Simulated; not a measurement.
# Armchair graphene ribbons of the family N = 3p+1: predicting one gap

**Method.** Plane waves with PAW datasets, PBE, Fermi-Dirac smearing of 0.05 eV, hydrogen on the edges, atoms and period relaxed; N counts dimer lines, and the width that confines the π states goes about as N + 1. Gaps are in eV.

| N | 1/(N+1) | gap |
| --- | --- | --- |
| 4 | 0.2 | 2.457 |
| 10 | 0.09091 | 1.121 |
| 13 | 0.07143 | 0.8687 |
| 16 | 0.05882 | 0.7079 |

One run is withheld: N = 7, with 1/(N+1) = 0.125. Fit a straight line gap = a + b × 1/(N+1) to the 4 rows shown and predict it.

**Fit.** The means are 0.1053 for 1/(N+1) and 1.289 for gap. The sum of products of deviations is 0.1543 and the sum of squares in 1/(N+1) is 0.01248, so b = 0.1543 / 0.01248 = 12.36 and a = 1.289 − (12.36) × 0.1053 = −0.0129. The residuals' standard deviation, with 2 degrees of freedom, is σ = 0.0086.

**Prediction.** gap = −0.0129 + (12.36) × 0.125 = 1.532. The run gave 1.572, so the prediction less the run is −0.04. The standard error of a prediction there, σ√(1 + 1/4 + (0.125 − 0.1053)²/0.01248), is 0.0098, and the miss is 4.1 times that, for a point between the fitted rows. With so few rows σ is itself uncertain.

Caveats: Kohn-Sham gaps of free ribbons, without spin-orbit coupling. Runs on some systems are kept out of this data set, so the series may lack members.

Wall times in the study that this comes from, which may hold more runs than are used here (PBE, k-mesh 1×1×19, cutoff 420 eV), on shared hosts:

| run | formula | atoms | hardware | wall time |
| --- | --- | --- | --- | --- |
| cell relaxation | HC2 | 12 | 4 threads of Arm Neoverse V1 | 9.1 s |
| SCF, bands and DOS | HC2 | 12 | 4 threads of Arm Neoverse V1 | 10 s |
| cell relaxation | H2C7 | 18 | 8 threads of Arm Neoverse N1 | 24 s |
| SCF, transmission, bands and DOS | H2C7 | 18 | 8 threads of Arm Neoverse N1 | 8.2 min |
| cell relaxation | HC5 | 24 | 4 threads of Arm Neoverse V1 | 39 s |
| SCF, bands and DOS | HC5 | 24 | 4 threads of Arm Neoverse V1 | 52 s |
| cell relaxation | H2C13 | 30 | 4 threads of Arm Neoverse V1 | 54 s |
| SCF, bands and DOS | H2C13 | 30 | 4 threads of Arm Neoverse V1 | 76 s |
| cell relaxation | HC8 | 36 | 4 threads of Arm Neoverse V1 | 82 s |
| SCF, bands and DOS | HC8 | 36 | 4 threads of Arm Neoverse V1 | 2.1 min |
